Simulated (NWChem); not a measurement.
C4H4OS; SMILES O=C1CSC=C1

```xyz
10

O     -0.2891     2.3699     0.0000
C     -0.0433     1.1723     0.0000
C      1.2707     0.5172     0.0000
C      1.2054    -0.8442     0.0000
S     -0.3896    -1.5590     0.0000
C     -1.1635     0.0975     0.0000
H      2.2024     1.0976     0.0000
H      2.0661    -1.5298     0.0000
H     -1.8023     0.2168     0.8978
H     -1.8023     0.2168    -0.8978
```
Atoms are numbered in this order, from 1.

Computed with NWChem. Structure relaxed at the PBE-D3(BJ)/def2-SVP level. B3LYP is NWChem's, with the RPA form of VWN correlation. Level: B3LYP/def2-SVP with COSMO at NWChem's default radii, gas-phase geometry; rows give the dielectric constant.

```csv
dielectric constant,electrostatic solvation energy (kcal/mol),dipole in solution (D)
1.5,-2.0,2.86
2.0,-3.1,3.02
20.7,-6.4,3.55
25.0,-6.5,3.56
78.4,-6.7,3.60
```
